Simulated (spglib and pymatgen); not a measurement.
# CaSiPd structure problem

This cell was written in a non-standard basis with a shifted origin.

```cif
data_Ca4Pd4Si4
_chemical_formula_sum 'Ca4 Pd4 Si4'
_space_group_name_H-M_alt 'P 1'
_space_group_IT_number 1
_cell_length_a 9.66946
_cell_length_b 5.77057
_cell_length_c 8.25548
_cell_angle_alpha 45.653
_cell_angle_beta 99.210
_cell_angle_gamma 126.640
loop_
_space_group_symop_operation_xyz
  'x, y, z'
loop_
_atom_site_label
_atom_site_type_symbol
_atom_site_fract_x
_atom_site_fract_y
_atom_site_fract_z
_atom_site_occupancy
Ca1 Ca 0.10934 0.01892 0.90677 1
Ca2 Ca 0.83984 0.84306 0.31313 1
Ca3 Ca 0.33984 0.58694 0.31313 1
Ca4 Ca 0.60934 0.76280 0.90677 1
Pd1 Pd 0.41297 0.99370 0.49556 1
Pd2 Pd 0.53621 0.38816 0.72434 1
Pd3 Pd 0.91297 0.21770 0.49556 1
Pd4 Pd 0.03621 0.61216 0.72434 1
Si1 Si 0.17751 0.91655 0.33064 1
Si2 Si 0.77167 0.45209 0.88926 1
Si3 Si 0.27167 0.68931 0.88926 1
Si4 Si 0.67751 0.15377 0.33064 1
```

Problem. Reduce this cell to its standard setting and name the space group.

Solution. Monoclinic, point group 2/m, Pearson symbol mP12; the primitive cell holds 12 atoms. Sites, in one of the equivalent choices of origin:

Space group P2₁/c (No. 14); a = 5.904 Å, b = 5.771 Å, c = 7.759 Å, α = 90.00°, β = 116.62°, γ = 90.00°

```json
[
 {"atom": "Ca", "site": "4e", "symmetry": "1", "x": "0.2032", "y": "0.3719", "z": "0.3847"},
 {"atom": "Si", "site": "4e", "symmetry": "1", "x": "0.2207", "y": "0.6186", "z": "0.0471"},
 {"atom": "Pd", "site": "4e", "symmetry": "1", "x": "0.6144", "y": "0.3880", "z": "0.1884"}
]
```

The structure is the DFT-relaxed one (GGA, GGA+U or r2SCAN) of Materials Project entry mp-8842. By spglib and pymatgen, symprec 0.01 Å.
